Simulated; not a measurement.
# HfSi2N4 (monolayer): G0W0 under other settings

A base run on HfSi2N4 (monolayer), then changed inputs.

Main program and level: unnamed code; G0W0 on PBE, plane waves, PAW; PAW set soft_1.

**1. Starting point**

The cell holds 7 atoms: 1 Hf, 4 N and 2 Si. Cell: a = 3.045 Å, b = 3.045 Å, c = 37.000 Å, α = 90.0°, β = 90.0°, γ = 120.0°. Vacuum lies along c.

Structure file:

```xyz
7
Lattice="3.0454 0.0000 0.0000 -1.5227 2.6374 0.0000 0.0000 0.0000 37.0000" Properties=species:S:1:pos:R:3
Hf    0.0000    0.0000   18.5000
N     0.0000    1.7583   19.7253
N     1.5227    0.8791   17.2747
Si    0.0000    1.7583   21.4766
Si    1.5227    0.8791   15.5234
N     1.5227    0.8791   21.9541
N     0.0000    1.7583   15.0459
```

The structure was relaxed with PBE. The runs that relaxed it are not among those shown. Spin-orbit coupling is left out unless a step names it. The Coulomb interaction is cut off across the vacuum.

**2. The base run: 6×6×1 mesh, 164 empty bands, screening to 39 eV, PAW set soft_1 files**

G0W0 replaces the xc potential by the self-energy, built once from these orbitals. Only a window of levels is corrected, while the sums run over the empty bands that the input names. This step takes PAW set soft_1 files.

The input, input.yaml:

```yaml
crystal:
  lattice:
    - [3.0453984534, 0.0, 0.0]
    - [-1.5226992267, 2.6373924253, 0.0]
    - [0.0, 0.0, 37.0]
  atoms:
    - { symbol: Hf, position: [0.0, 0.0, 0.5] }
    - { symbol: "N", position: [0.3333333333, 0.6666666667, 0.5331165169] }
    - { symbol: "N", position: [0.6666666667, 0.3333333333, 0.4668834831] }
    - { symbol: Si, position: [0.3333333333, 0.6666666667, 0.5804491787] }
    - { symbol: Si, position: [0.6666666667, 0.3333333333, 0.4195508213] }
    - { symbol: "N", position: [0.6666666667, 0.3333333333, 0.5933548692] }
    - { symbol: "N", position: [0.3333333333, 0.6666666667, 0.4066451308] }
  periodic: [true, true, false]
kpoints:
  mp_grid: { grid: [6, 6, 1] }
hamiltonian:
  xc: pbe
  pseudopotentials: { kind: paw, paw: { folder: soft_1 } }
scf:
  occupations: { method: fixed }
gw:
  n_empty_bands: 164
  ecut_chi: 39.0
  qp_bands: [v2, c2]
  qp_kpoints: band_edges
  screening: { model: contour_deformation }
```

Launch:

```console
$ dft run input.yaml --threads 4 --pin off --max-ram 17510MiB --backend cpu --events-out ev --progress --plain --runs-dir out
```

Numbers of over 12 decimals in the logs are rounded to 6 here.

The log of the run:

```text
Engine: dft, aarch64-unknown-linux-gnu
Pseudopotentials: kind: paw
Pseudopotential: Hf, paw, valence charge 26, recommended cutoff 420 eV (normal), soft_1/Hf.paw
Pseudopotential: N, paw, valence charge 5, recommended cutoff 420 eV (normal), soft_1/N.paw
Pseudopotential: Si, paw, valence charge 4, recommended cutoff 420 eV (normal), soft_1/Si.paw
Functional definition: PBE
  parameter kappa = 0.804
  parameter beta = 0.066725
  exchange = pbe_x(kappa = kappa, mu = beta*pi^2/3)
  correlation = pbe_c(beta = beta)
Crystal: 7 atoms, lattice volume = 297.181 Å³
Basis set: ecut = 420 eV, 5775 PW (Γ)
Bands: 34, of which v1, the nominal top of the filled ones, is band 27 counted from 1 (26 counted from 0)
Symmetry: 12 space group operations
Space group: P-3m1 (ITA 164), of the structure as read, at distance tolerance 6.7e-5 Å
k-points: 7 of 36
Non-local potential: Hf, projectors of the file, l = 0: 3, l = 1: 2, l = 2: 2, l = 3: 3
Non-local potential: N, projectors of the file, l = 0: 2, l = 1: 2, l = 2: 1
Non-local potential: Si, projectors of the file, l = 0: 2, l = 1: 2, l = 2: 1
PAW form: soft (Blöchl's): semilocal exchange-correlation on the pseudo side does not see the compensation charge
PAW one-centre angular grid: Hf, 590 points (default); XC on 64 Gauss nodes
PAW one-centre angular grid: N, 110 points (default); XC on 64 Gauss nodes
PAW one-centre angular grid: Si, 110 points (default); XC on 64 Gauss nodes
Initial density: superposition of atomic densities (neutral atoms: chi_scale 0, normalization atom)
Initial wavefunctions: pseudopotential atomic-orbital guess
Functional: x = pbe(κ = 0.804, μ = 0.219515), c = pbe(β = 0.066725)
SCF iter   1: F=—  HF=-18545.572701 eV  |F-HF|=—  |Δ(HF+E_count)|=         —  Δρ=9.21e-2  dr2=2.89e1  ethr=3.10e-3  ⟨swp⟩=7.4  Hψ=1466  notcnv=0  defer=33
preconditioner: auto → Resta (q_TF=auto, 2.053 Å⁻¹)  ε∞=1.9  [insulator: Δε(μ)=3.165 eV  Ē_g=16.169 eV  n_scr=24 (ndim 8)  ℏωp=15.5 eV  f_vac=0.716  ε∞_Penn≈1.9  vacuum switching on, ρ_ref=1.9e-2 e/Å³]
SCF iter   2: F=—  HF=-18537.878431 eV  |F-HF|=—  |Δ(HF+E_count)|=    7.69e0  Δρ=3.85e-2  dr2=3.58e0  ethr=3.10e-3  ⟨swp⟩=5.9  Hψ=986  notcnv=0  defer=31
SCF iter   3: F=—  HF=-18537.240361 eV  |F-HF|=—  |Δ(HF+E_count)|=   6.38e-1  Δρ=1.48e-2  dr2=5.24e-1  ethr=3.10e-3  ⟨swp⟩=3.1  Hψ=524  notcnv=0  defer=33
SCF iter   4: F=—  HF=-18537.179879 eV  |F-HF|=—  |Δ(HF+E_count)|=   6.05e-2  Δρ=7.15e-3  dr2=1.09e-1  ethr=9.71e-4  ⟨swp⟩=4.1  Hψ=621  notcnv=0  defer=34
SCF iter   5: F=—  HF=-18537.174756 eV  |F-HF|=—  |Δ(HF+E_count)|=   5.12e-3  Δρ=1.47e-3  dr2=7.43e-3  ethr=2.02e-4  ⟨swp⟩=3.9  Hψ=497  notcnv=0  defer=35
[...]
E_ewald      = 109500.126430
  E_smearing   = -0.000000  (= −TS)
  E_closure    = -0.000000  (closes the sum)
  Σ components = -18537.173666   (vs F -18537.173666, Δ=0.00e0)
--- Band table (eV; the first three rows and the last of 7) ---
  k-point 0: bands = [... 23 lower, -8.6130, -7.5816, -6.2636, -6.2636, -3.4077, -2.4728, -2.3263, -2.3263, ... 3 higher]
  k-point 1: bands = [... 23 lower, -8.5243, -7.4904, -7.3865, -6.6942, -3.4447, -2.2342, -1.5845, -1.5615, ... 3 higher]
  k-point 2: bands = [... 23 lower, -8.5951, -7.7542, -7.2226, -6.9336, -4.6693, -2.2774, -1.7166, -0.6932, ... 3 higher]
  k-point 6: bands = [... 23 lower, -9.5871, -7.7754, -7.2962, -7.2962, -1.5284, -1.5284, -1.5210, 0.2970, ... 3 higher]
  ° read free of the cell's end (the report's vacuum.weakly_bound_levels)
--- G₀W₀: contour deformation, 7 samples at zero and on the imaginary axis and 2 off it, 36 q-points, 164 empty bands' worth ---
  eigenvalues of the whole cell's RPA ε∞ on this k-mesh (on a slab, of 1 + 4πα/V) = 1.2093, 2.9955, 2.9955; static W/v taken at q = 0 is 0.503436
  gw.qp_kpoints: band_edges: 6 of 7 stored k-points solved, in 1 pass; an edge of the gap read off the rows below is read off those points alone
    valence top: of the k-points left out ik 5 came nearest to being solved in a further pass, in band 27 (counted from 1, as in the quasiparticle table): it holds the edge there only if its correction is more favourable than any solved in that band by at least 0.816 eV; those differ by 0.382 eV
    conduction bottom: of the k-points left out ik 5 came nearest to being solved in a further pass, in band 28 (counted from 1, as in the quasiparticle table): it holds the edge there only if its correction is more favourable than any solved in that band by at least 1.519 eV; those differ by 0.298 eV
  `?` marks the rows in doubt; gw_qp.tsv's column doubts and the gw_qp event give each row's grounds
    ik  band        ε_KS         Σx   Σc(E_QP)       V_xc       Z   E_QP_lin       E_QP  E_QP is
     0    26     -6.2636   -22.2780     3.3906   -18.9194  0.7544    -6.2317    -6.2316  root
     0    27     -6.2636   -22.2780     3.3906   -18.9194  0.7544    -6.2317    -6.2316  root
     0    28     -3.4077   -11.1447    -4.1229   -16.4057  0.7782    -2.2036    -2.2696  root
     0    29     -2.4728   -10.7427    -3.8326   -15.7864  0.7731    -1.2078    -1.2616  root
     1    26     -7.3865   -21.0826     3.4719   -17.3929  0.7464    -7.6058    -7.6043  root
     1    27     -6.6942   -21.9554     3.3860   -18.5508  0.7521    -6.7128    -6.7128  root
     1    28     -3.4447   -11.1418    -4.0994   -16.3190  0.7735    -2.2996    -2.3671  root
     1    29     -2.2342   -11.5277    -4.2801   -17.0166  0.7644    -0.9494    -1.0255  root
[...]
4    28     -2.9845   -11.4951    -4.3019   -16.9070  0.7658    -1.8017    -1.8745  root ?
     4    29     -2.8335   -12.0040    -3.7429   -16.8603  0.7671    -1.6516    -1.7202  root ?
     6    26     -7.2962   -21.1178     3.8384   -16.9296  0.7377    -7.6507    -7.6460  root
     6    27     -7.2962   -21.1178     3.8384   -16.9296  0.7377    -7.6507    -7.6460  root
     6    28     -1.5284   -12.0819    -4.4600   -17.7347  0.7535    -0.2486    -0.3356  root
     6    29     -1.5284   -12.0819    -4.4600   -17.7347  0.7535    -0.2486    -0.3356  root
[key lines of the parts left out:]
SCF converged after 10 iterations
Free energy (F): -18537.173666 eV
Fermi energy:    -6.263593 eV
```

Elapsed: 27 s, on 4 threads of Arm Neoverse V2, shared host; peak memory 1.1 GiB.

This step gave:

| Quantity | Value |
| --- | --- |
| bands summed | 191 |
| plane waves in the screening matrix | 187 |
| q-points in the mesh | 36 |
| G0W0 gap on the mesh | 1.962 eV |
| k of the valence top | 0, 0, 0 |
| k of the conduction bottom | 0, -0.5, 0 |
| starting gap on the mesh | 1.099 eV |
| Z at the valence top | 0.7544 |
| Z at the conduction bottom | 0.7836 |
| least direct G0W0 gap on the computed points | 2.600 eV |

The gap on the mesh goes from 1.10 eV to 1.96 eV, a correction of +0.86 eV. Between the two edge states, bare exchange in place of the xc potential would open the gap by 7.53 eV, and correlation takes back 6.67 eV.

**3. Variant: frequency model**

Changes to input.yaml since step 2:

```diff
@@ -26,2 +26,2 @@
   qp_kpoints: band_edges
-  screening: { model: contour_deformation }
+  screening: { model: godby_needs }
```

The log of the run:

```text
[...]
Crystal: 7 atoms, lattice volume = 297.181 Å³
Basis set: ecut = 420 eV, 5775 PW (Γ)
Bands: 34, of which v1, the nominal top of the filled ones, is band 27 counted from 1 (26 counted from 0)
[... 1 set-up line left out ...]
[...]
k-points: 7 of 36
[...]
SCF iter   1: F=—  HF=-18545.572701 eV  |F-HF|=—  |Δ(HF+E_count)|=         —  Δρ=9.21e-2  dr2=2.89e1  ethr=3.10e-3  ⟨swp⟩=7.4  Hψ=1466  notcnv=0  defer=33
[...]
SCF iter  10: F=-18537.173666 eV  HF=-18537.173666 eV  |F-HF|=5.64e-9  |Δ(HF+E_count)|=   1.88e-7  Δρ=3.86e-6  dr2=3.40e-8  ethr=1.85e-10  ⟨swp⟩=22.0  Hψ=2293  notcnv=0
SCF 1 converged in 10 iterations: F = -18537.173666 eV  dr2 = 3.40e-8
[...]
NSCF: frozen V_eff on 7 k-points
G₀W₀ screening: q 1/7
[... further progress lines ...]
SCF converged after 10 iterations
Free energy (F): -18537.173666 eV
[...]
Internal energy: -18537.173666 eV  (E = F + TS)
E sigma→0 (E₀):  -18537.173666 eV
Fermi energy:    -6.263593 eV
[...]
--- Band table (eV; the first three rows and the last of 7) ---
  k-point 0: bands = [... 23 lower, -8.6130, -7.5816, -6.2636, -6.2636, -3.4077, -2.4728, -2.3263, -2.3263, ... 3 higher]
  k-point 1: bands = [... 23 lower, -8.5243, -7.4904, -7.3865, -6.6942, -3.4447, -2.2342, -1.5845, -1.5615, ... 3 higher]
  k-point 2: bands = [... 23 lower, -8.5951, -7.7542, -7.2226, -6.9336, -4.6693, -2.2774, -1.7166, -0.6932, ... 3 higher]
  k-point 6: bands = [... 23 lower, -9.5871, -7.7754, -7.2962, -7.2962, -1.5284, -1.5284, -1.5210, 0.2970, ... 3 higher]
  ° read free of the cell's end (the report's vacuum.weakly_bound_levels)
--- G₀W₀: ω_p = 37.2304 eV, 36 q-points, 164 empty bands' worth ---
[...]
GN-PPA: 246292/977059 pairs with Re ω̃² < 0 across q-mesh
[...]
0    26     -6.2636   -22.2780     3.4161   -18.9194  0.8053    -6.2061    -6.2061  root
     0    27     -6.2636   -22.2780     3.4161   -18.9194  0.8053    -6.2061    -6.2061  root
     0    28     -3.4077   -11.1447    -4.0286   -16.4057  0.8293    -2.1666    -2.1753  root
     0    29     -2.4728   -10.7427    -3.7344   -15.7864  0.8240    -1.1521    -1.1634  root
     1    26     -7.3865   -21.0826     3.4483   -17.3929  0.8046    -7.6283    -7.6279  root
     1    27     -6.6942   -21.9554     3.3950   -18.5508  0.8059    -6.7038    -6.7038  root
     1    28     -3.4447   -11.1418    -3.9930   -16.3190  0.8308    -2.2557    -2.2606  root
     1    29     -2.2342   -11.5277    -4.1199   -17.0166  0.8267    -0.8575    -0.8652  root
[...]
6    26     -7.2962   -21.1178     3.7985   -16.9296  0.7965    -7.6872    -7.6860  root
     6    27     -7.2962   -21.1178     3.7985   -16.9296  0.7965    -7.6872    -7.6860  root
     6    28     -1.5284   -12.0819    -4.2353   -17.7347  0.8196    -0.1207    -0.1109  root
     6    29     -1.5284   -12.0819    -4.2353   -17.7347  0.8196    -0.1207    -0.1109  root
```

It took 27 s on 4 threads; peak memory 1.1 GiB; 1.7 min of CPU time.

The G0W0 gap on the mesh is 1.969 eV.

Against the base:

| setting | base | variant |
| --- | --- | --- |
| frequency model | contour deformation | plasmon pole |

| quantity | variant | base |
| --- | --- | --- |
| starting gap on the mesh | 1.099 | 1.099 |
| G0W0 gap on the mesh | 1.969 | 1.962 |
| least direct G0W0 gap on the computed points | 2.622 | 2.600 |
| Z at the valence top | 0.805 | 0.754 |
| Z at the conduction bottom | 0.831 | 0.784 |

**4. What came out**

- base: 1.96 eV, 27 s
- frequency model: 1.97 eV, 27 s

Frequency model: the gap moves by +0.01 eV. All runs here use a coarse mesh and modest cutoffs; they test settings and are not final values. Mesh or cutoff lie under what a gap needs, so these runs test behaviour and cost; their gaps are not to be quoted. The mesh in the plane is coarse for a sheet; gap and any exciton binding can still move on denser ones. The many-body steps are scalar-relativistic: spin-orbit coupling is not in them.

[Paths, hosts, dates, memory and timing lines, banners, echoed tables and standing remarks are left out of the program output.]

[Logs are printed without paths, hosts, clocks, repeated set-up lines and the standing remarks that a program may print on its own settings, such as how far it seeks lower states.]

[Runs of the session that timed out or met a known fault of the program may be left out.]

[Cells called generated may have been cut or substituted from an entry of the Crystallography Open Database or the Materials Project.]

[Hosts, paths, dates, database ids (printed as entryN), source tags and the programs' standing remarks are cut or masked in the printed files.]
